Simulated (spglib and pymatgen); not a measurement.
Er2Cr2C3 in C2/m

```cif
data_C6Cr4Er4
_chemical_formula_sum 'Er4 Cr4 C6'
_space_group_name_H-M_alt 'C2/m'
_space_group_IT_number 12
_space_group_name_Hall '-C 2y'
_cell_length_a 10.39948
_cell_length_b 3.31171
_cell_length_c 5.48852
_cell_angle_alpha 90.000
_cell_angle_beta 105.918
_cell_angle_gamma 90.000
loop_
_atom_site_label
_atom_site_type_symbol
_atom_site_symmetry_multiplicity
_atom_site_Wyckoff_symbol
_atom_site_fract_x
_atom_site_fract_y
_atom_site_fract_z
_atom_site_occupancy
Er1 Er 4 i 0.39298 0.00000 0.18294 1
Cr1 Cr 4 i 0.15578 0.00000 0.38913 1
C1 C 2 c 0.50000 0.50000 0.50000 1
C2 C 4 i 0.21719 0.50000 0.26716 1
```

Question: What layers does a cut along (100) meet, and what is the surface unit cell?

Answer: Surface mesh 3.312 Å × 5.489 Å, angle 90.0°, area 18.18 Å². The stacking repeats (up to a lateral shift) every 5.000 Å. Layers (atoms within 0.1 Å grouped), per mesh:

```
layer  height (Å)  atoms  gap to next (Å)
-----  ----------  -----  ---------------
1            0.00     Er             0.49
2            0.49     Cr             0.61
3            1.10      C             0.66
4            1.76      C             0.61
5            2.37     Cr             0.49
6            2.86     Er             1.07
7            3.93      C             1.07
```

Structure: Materials Project mp-1078190, relaxed with DFT. Analysis: spglib and pymatgen, 0.01 Å.
